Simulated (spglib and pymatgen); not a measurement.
Space group Cmcm (No. 63); a = 7.7766 Å, b = 11.8835 Å, c = 5.2709 Å, α = β = γ = 90.00°

```csv
atom,site,symmetry,x,y,z
Mg,8g,..m,0.1956,0.0963,0.2500
Bi,4c,m2m,0.0000,0.4017,0.2500
P,4c,m2m,0.0000,0.1976,0.7500
O,8e,2..,0.3281,0.0000,0.0000
O,8f,m..,0.0000,0.1236,0.5077
O,8g,..m,0.3379,0.2311,0.2500
```

Question: Which lines does a powder of this crystal give with neutron radiation (λ = 1.5401 Å)?

Answer: Simulated powder pattern, neutron, λ = 1.5401 Å (kinematic, ideal powder, no thermal factors, coherent scattering alone; the 30 strongest lines at most, above 1 %, up to 2θ = 90°):

```csv
2θ (°),d (Å),I/Imax (%),hkl
25.20,3.530,35,(130)
30.44,2.933,97,(131)
32.30,2.769,96,(221)
37.28,2.409,36,(022)
38.08,2.361,39,(240)
42.77,2.112,22,(132)
49.88,1.826,100,(312)
51.94,1.758,19,(242)
52.15,1.752,49,(350)
52.41,1.744,12,(421)
53.15,1.721,39,(152)
56.50,1.627,36,(440)
58.20,1.583,47,(062)
58.63,1.573,36,(133)
59.75,1.546,26,(223)
62.45,1.485,15,(080)
63.35,1.466,12,(262)
63.72,1.459,48,(352)
64.27,1.448,12,(530)
66.95,1.396,40,(531)
70.04,1.342,33,(281)
71.52,1.318,52,(004)
72.90,1.296,41,(600)
76.04,1.250,32,(372)
80.78,1.188,13,(0 10 0)
82.59,1.167,14,(552)
84.02,1.151,23,(244)
84.85,1.141,24,(622)
86.82,1.121,15,(571)
87.14,1.117,34,(533)
```

The structure is the DFT-relaxed one (GGA, GGA+U or r2SCAN) of Materials Project entry mp-555257. Analysis: spglib and pymatgen, 0.01 Å.
